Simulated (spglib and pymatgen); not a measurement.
```cif
data_Ga4Pd4Tm4
_chemical_formula_sum 'Tm4 Ga4 Pd4'
_space_group_name_H-M_alt 'Pnma'
_space_group_IT_number 62
_space_group_name_Hall '-P 2ac 2n'
_cell_length_a 6.82293
_cell_length_b 4.40983
_cell_length_c 7.53178
_cell_angle_alpha 90.000
_cell_angle_beta 90.000
_cell_angle_gamma 90.000
loop_
_atom_site_label
_atom_site_type_symbol
_atom_site_symmetry_multiplicity
_atom_site_Wyckoff_symbol
_atom_site_fract_x
_atom_site_fract_y
_atom_site_fract_z
_atom_site_occupancy
Tm1 Tm 4 c 0.48453 0.25000 0.20042 1
Ga1 Ga 4 c 0.17860 0.75000 0.07685 1
Pd1 Pd 4 c 0.21944 0.25000 0.90499 1
```

Which lines does a powder of this crystal give with Cu Kα radiation (λ = 1.54184 Å)?

Simulated powder pattern, Cu Kα, λ = 1.54184 Å (kinematic, ideal powder, no thermal factors, no anomalous dispersion; the 30 strongest lines at most, above 1 %, up to 2θ = 90°):

| 2θ (°) | d (Å) | I/Imax (%) | hkl |
|---|---|---|---|
| 23.38 | 3.806 | 10 | (011) |
| 26.82 | 3.324 | 4.8 | (111) |
| 33.95 | 2.641 | 41 | (112) |
| 35.33 | 2.540 | 100 | (211) |
| 35.51 | 2.528 | 35 | (202) |
| 38.20 | 2.356 | 13 | (103) |
| 40.93 | 2.205 | 37 | (020) |
| 41.38 | 2.182 | 45 | (013) |
| 41.47 | 2.177 | 15 | (301) |
| 53.74 | 1.706 | 6.4 | (400) |
| 54.44 | 1.686 | 4.8 | (303) |
| 54.68 | 1.678 | 7.2 | (114) |
| 55.28 | 1.662 | 19 | (222) |
| 55.76 | 1.649 | 4.8 | (204) |
| 57.22 | 1.610 | 8.3 | (123) |
| 59.38 | 1.557 | 5.4 | (411) |
| 59.68 | 1.549 | 9.9 | (321) |
| 63.22 | 1.471 | 7.5 | (105) |
| 68.05 | 1.378 | 18 | (314) |
| 69.70 | 1.349 | 5.8 | (420) |
| 70.02 | 1.344 | 5.6 | (413) |
| 70.09 | 1.343 | 5.0 | (132) |
| 70.30 | 1.339 | 4.5 | (323) |
| 70.92 | 1.329 | 13 | (231) |
| 71.45 | 1.320 | 4.4 | (224) |
| 74.85 | 1.269 | 7.5 | (033) |
| 77.48 | 1.232 | 8.3 | (512) |
| 78.10 | 1.224 | 8.2 | (125) |
| 80.85 | 1.189 | 4.4 | (116) |
| 88.74 | 1.102 | 4.0 | (040) |

Coordinates from mp-1103022 of the Materials Project (computed, not measured). By spglib and pymatgen, symprec 0.01 Å.
